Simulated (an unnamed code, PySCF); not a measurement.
Reaction (SMILES): OB(O)F [fluoroboronic acid] -> O[B]F + [OH] (HO) (the B-O bond at the site shown breaks; other sites are not compared here)
Structures are relaxed separately at B3LYP-D3(BJ)/def2-TZVP in the unnamed code, one conformer each, not searched for the lowest. Frequencies are from the unnamed code or PySCF.

Property: bond dissociation energy (enthalpy at 298 K, with B3LYP-D3(BJ) rigid-rotor harmonic-oscillator terms), in kJ/mol. Valence correlation only, unless marked. UHF or UKS for open shells. Spin-orbit coupling is left out. No relativistic terms. CBS(X,Y): correlation extrapolated as X^-3; Hartree-Fock from the larger set.

CCSD(T)/CBS(cc-pVTZ,cc-pVQZ) (unnamed code) gives 633.1 kJ/mol.

Another calculation gave 620.0 kJ/mol. Which level was it?
A) SVWN5/def2-TZVPD (unnamed code)
B) B97M-V/def2-TZVPD (unnamed code)
C) r2SCAN/def2-TZVPD (unnamed code)
D) revPBE/def2-TZVPD (unnamed code)

B, B97M-V/def2-TZVPD (unnamed code). The others give 599.9 (r2SCAN), 579.7 (revPBE), 704.3 (SVWN5) kJ/mol.
